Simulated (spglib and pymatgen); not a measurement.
Space group Pnma (No. 62); a = 6.883 Å, b = 4.247 Å, c = 7.379 Å, α = 90.00°, β = 90.00°, γ = 90.00°

```csv
atom,site,symmetry,x,y,z
Tm,4c,.m.,0.4965,0.2500,0.2978
Si,4c,.m.,0.1880,0.7500,0.4122
Pt,4c,.m.,0.2009,0.2500,0.5848
```

Q: Expand the sites to the full conventional cell.

A: 12 atoms, in fractional coordinates:

| atom | x | y | z |
|---|---|---|---|
| Tm | 0.0035 | 0.7500 | 0.7978 |
| Tm | 0.4965 | 0.2500 | 0.2978 |
| Tm | 0.5035 | 0.7500 | 0.7022 |
| Tm | 0.9965 | 0.2500 | 0.2022 |
| Si | 0.1880 | 0.7500 | 0.4122 |
| Si | 0.3120 | 0.2500 | 0.9122 |
| Si | 0.6880 | 0.7500 | 0.0878 |
| Si | 0.8120 | 0.2500 | 0.5878 |
| Pt | 0.2009 | 0.2500 | 0.5848 |
| Pt | 0.2991 | 0.7500 | 0.0848 |
| Pt | 0.7009 | 0.2500 | 0.9152 |
| Pt | 0.7991 | 0.7500 | 0.4152 |

Structure: Materials Project mp-1095501, relaxed with DFT. (spglib and pymatgen; tolerance 0.01 Å.)
